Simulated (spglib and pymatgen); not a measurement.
## TiMoAs₂: a form to analyse

```cif
data_As4Mo2Ti2
_chemical_formula_sum 'Ti2 Mo2 As4'
_space_group_name_H-M_alt 'Pmc21'
_space_group_IT_number 26
_space_group_name_Hall 'P 2c -2'
_cell_length_a 3.41950
_cell_length_b 6.44744
_cell_length_c 6.11191
_cell_angle_alpha 90.000
_cell_angle_beta 90.000
_cell_angle_gamma 90.000
loop_
_space_group_symop_operation_xyz
  'x, y, z'
  '-x, -y, z+1/2'
  '-x, y, z'
  'x, -y, z+1/2'
loop_
_atom_site_label
_atom_site_type_symbol
_atom_site_symmetry_multiplicity
_atom_site_Wyckoff_symbol
_atom_site_fract_x
_atom_site_fract_y
_atom_site_fract_z
_atom_site_occupancy
Ti1 Ti 2 a 0.00000 0.43523 0.00450 1
Mo1 Mo 2 b 0.50000 0.06083 0.99215 1
As1 As 2 b 0.50000 0.31961 0.30391 1
As2 As 2 a 0.00000 0.17479 0.69943 1
```

Q: Compute the powder pattern for Cu Kα radiation (λ = 1.54184 Å).

A: Simulated powder pattern, Cu Kα, λ = 1.54184 Å (kinematic, ideal powder, no thermal factors, no anomalous dispersion; the 30 strongest lines at most, above 1 %, up to 2θ = 90°):

```csv
2θ (°),d (Å),I/Imax (%),hkl
13.73,6.447,27,(010)
26.06,3.420,6.5,(100)
29.57,3.021,17,(110)
31.37,2.851,50,(021)
32.42,2.761,8.4,(012)
33.08,2.708,95,(111)
39.55,2.279,24,(102)
40.68,2.218,50,(022)
41.22,2.190,60,(121)
42.06,2.148,100,(112)
44.70,2.027,24,(031)
46.76,1.943,30,(013)
48.95,1.861,7.5,(122)
50.13,1.820,37,(130)
52.02,1.758,7.8,(032)
53.60,1.710,31,(200)
54.31,1.689,10,(113)
59.29,1.559,11,(041)
60.60,1.528,7.6,(004)
63.44,1.466,13,(221)
65.86,1.418,6.2,(141)
67.09,1.395,6.3,(104)
68.86,1.363,7.9,(114)
69.41,1.354,19,(222)
72.29,1.307,11,(231)
73.83,1.283,15,(213)
74.05,1.280,7.2,(124)
75.33,1.262,6.5,(051)
81.11,1.186,28,(143)
84.03,1.152,8.0,(241)
```

The structure is the DFT-relaxed one (GGA, GGA+U or r2SCAN) of Materials Project entry mp-1216734. Analysis: spglib and pymatgen, 0.01 Å.
